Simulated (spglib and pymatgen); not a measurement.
Ta6Zn7: one structure

A powder of Ta$_{6}$Zn$_{7}$ is trigonal.

Simulated powder pattern, Mo Kα, λ = 0.71073 Å (kinematic, ideal powder, no thermal factors, no anomalous dispersion; the 18 strongest lines at most, above 1 %, up to 2θ = 45°):

```tsv
2θ (°)	I/Imax (%)
9.49	12
16.27	100
17.66	76
18.60	89
18.87	29
18.96	58
19.75	18
20.26	19
28.38	22
29.22	37
29.81	23
30.04	31
30.67	13
32.88	33
35.81	12
37.56	17
38.23	14
44.97	12
```

Q: What lattice and cell parameters give these lines?

A: Centring R, a = b = 5.023 Å, c = 27.339 Å, α = β = 90.00°, γ = 120.00°. Lines: 9.49° (1 0 -1 1), 16.27° (1 1 -2 0), 17.66° (1 0 -1 10), 18.60° (1 1 -2 6), 18.87° (0 2 -2 1), 18.96° (0 1 -1 11), 19.75° (0 2 -2 4), 20.26° (2 0 -2 5), 28.38° (3 0 -3 0), 29.22° (2 1 -3 10), 29.81° (0 3 -3 6)+(3 0 -3 6), 30.04° (1 2 -3 11), 30.67° (0 2 -2 16), 32.88° (2 2 -4 0), 35.81° (1 1 -2 21), 37.56° (1 3 -4 10), 38.23° (3 1 -4 11), 44.97° (4 1 -5 6)+(1 4 -5 6). The structure behind the pattern has space group R-3m, hexagonal axes (No. 166); the lines alone need not fix it.

The structure is the DFT-relaxed one (GGA, GGA+U or r2SCAN) of Materials Project entry mp-1105040. (spglib and pymatgen; tolerance 0.01 Å.)
